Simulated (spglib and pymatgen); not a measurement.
# CdPd3: one structure

The cell below is in an arbitrary setting: basis, origin, orientation and order of atoms are not standard.

```xyz
4
Lattice="-3.1389 4.6403 0.7528 1.2007 -3.0102 2.3394 0.1440 6.7036 1.7228" Properties=species:S:1:pos:R:3 pbc="T T T"
Cd    -1.9761     5.4772     2.9368
Pd    -0.4067     3.1570     2.5604
Pd    -0.9350     8.0139     2.2521
Pd    -2.5044    10.3341     2.6284
```

**Question.** What is the symmetry of this crystal? Give space group, standard cell and sites.

**Answer.** Cubic, point group m-3m, Pearson symbol cP4, Cu3Au type structure; the primitive cell holds 4 atoms. Sites, in one of the equivalent choices of origin:

Space group Pm-3m (No. 221); a = b = c = 3.997 Å, α = β = γ = 90.00°

| atom | site | symmetry | x | y | z |
|---|---|---|---|---|---|
| Cd | 1a | m-3m | 0.0000 | 0.0000 | 0.0000 |
| Pd | 3c | 4/mm.m | 0.0000 | 0.5000 | 0.5000 |

Structure: Materials Project mp-1183655, relaxed with DFT. (spglib and pymatgen; tolerance 0.01 Å.)
